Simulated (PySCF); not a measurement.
Gas-phase reaction: 3 TiCl3OH + 3 H2O2 ⇌ 3 TiCl2(OH)2 + O3 + 3 HCl

Method: PySCF energies plus ideal-gas RRHO corrections (1 bar). S°(298 K) at PBE0/def2-TZVP differs from the NASA 1993 table for H2O2 (-8 J/mol/K); whether the harmonic model or the table's entry is off was not settled. † marks an energy on the PBE0/def2-TZVP geometry and frequencies; other levels use their own. MP2 freezes the core. 6-31G* has spherical d functions here. All species are closed-shell singlets. B3LYP is the form with VWN-RPA correlation. No R ln 2 is added for the mirror-image form of H2O2. TiCl3OH, TiCl2(OH)2: computed as isolated molecules; such fragments, hydroxides, amides, oligomers or adducts are transient or little studied in the gas. MP2 isn't extrapolated to the basis-set limit; its ΔH°(298 K) is -194.4 kJ in def2-SVP and -159.2 kJ in def2-TZVPP. The harmonic model lacks anharmonicity and excited electronic states, which grow with temperature; levels with a mode under 35 cm⁻¹ are left out. Strong static correlation: O3. Internal rotation in H2O2 is treated as a harmonic vibration of one conformer, which makes the entropy rough. Soft modes under 120 cm⁻¹ make the harmonic entropy rough for TiCl3OH, TiCl2(OH)2.

ΔH° and ΔS° at 298 K: B3LYP/6-31G* -144 kJ, 104 J/K; HF/def2-TZVP† -45 kJ, 106 J/K; MP2/def2-TZVPP† -159 kJ, 106 J/K; r2SCAN/def2-TZVP† -131 kJ, 106 J/K.

### Question
With the heat capacities included, give log10 K (1 bar) at 500, 600, 800, 1200, 2500 K from B3LYP/6-31G*, HF/def2-TZVP†, MP2/def2-TZVPP†, r2SCAN/def2-TZVP†.

### Answer
```json
[
 {"T (K)": "500", "B3LYP/6-31G*": "20.6", "HF/def2-TZVP†": "10.4", "MP2/def2-TZVPP†": "22.3", "r2SCAN/def2-TZVP†": "19.3"},
 {"T (K)": "600", "B3LYP/6-31G*": "18.2", "HF/def2-TZVP†": "9.7", "MP2/def2-TZVPP†": "19.6", "r2SCAN/def2-TZVP†": "17.2"},
 {"T (K)": "800", "B3LYP/6-31G*": "15.3", "HF/def2-TZVP†": "8.9", "MP2/def2-TZVPP†": "16.4", "r2SCAN/def2-TZVP†": "14.5"},
 {"T (K)": "1200", "B3LYP/6-31G*": "12.4", "HF/def2-TZVP†": "8.2", "MP2/def2-TZVPP†": "13.2", "r2SCAN/def2-TZVP†": "11.9"},
 {"T (K)": "2500", "B3LYP/6-31G*": "9.4", "HF/def2-TZVP†": "7.6", "MP2/def2-TZVPP†": "9.9", "r2SCAN/def2-TZVP†": "9.3"}
]
```
